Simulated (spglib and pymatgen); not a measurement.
K$_{2}$LiAlF$_{6}$: one structure

An unreduced description of a crystal follows.

```cif
data_AlF6K2Li
_chemical_formula_sum 'Al1 F6 K2 Li1'
_space_group_name_H-M_alt 'P 1'
_space_group_IT_number 1
_cell_length_a 9.77183
_cell_length_b 5.64177
_cell_length_c 9.77184
_cell_angle_alpha 150.000
_cell_angle_beta 33.557
_cell_angle_gamma 150.000
loop_
_space_group_symop_operation_xyz
  'x, y, z'
loop_
_atom_site_label
_atom_site_type_symbol
_atom_site_fract_x
_atom_site_fract_y
_atom_site_fract_z
_atom_site_occupancy
Al1 Al 0.73296 0.83079 0.13184 1
F1 F 0.50174 0.13713 0.90062 1
F2 F 0.96418 0.59957 0.90062 1
F3 F 0.50174 0.59957 0.36306 1
F4 F 0.96418 0.52445 0.36306 1
F5 F 0.96418 0.06201 0.90062 1
F6 F 0.50174 0.06201 0.36306 1
K1 K 0.98296 0.08079 0.38184 1
K2 K 0.48296 0.58079 0.88184 1
Li1 Li 0.23296 0.33079 0.63184 1
```

Question: Reduce this cell to its standard setting and name the space group.

Answer: Cubic, point group m-3m, Pearson symbol cF40; the primitive cell holds 10 atoms. Sites, in one of the equivalent choices of origin:

Space group Fm-3m (No. 225); a = 7.979 Å, b = 7.979 Å, c = 7.979 Å, α = 90.00°, β = 90.00°, γ = 90.00°

```tsv
atom	site	symmetry	x	y	z
K	8c	-43m	0.2500	0.2500	0.2500
Li	4b	m-3m	0.5000	0.5000	0.5000
Al	4a	m-3m	0.0000	0.0000	0.0000
F	24e	4m.m	0.0000	0.0000	0.2312
```

The structure is the DFT-relaxed one (GGA, GGA+U or r2SCAN) of Materials Project entry mp-9839. By spglib and pymatgen, symprec 0.01 Å.
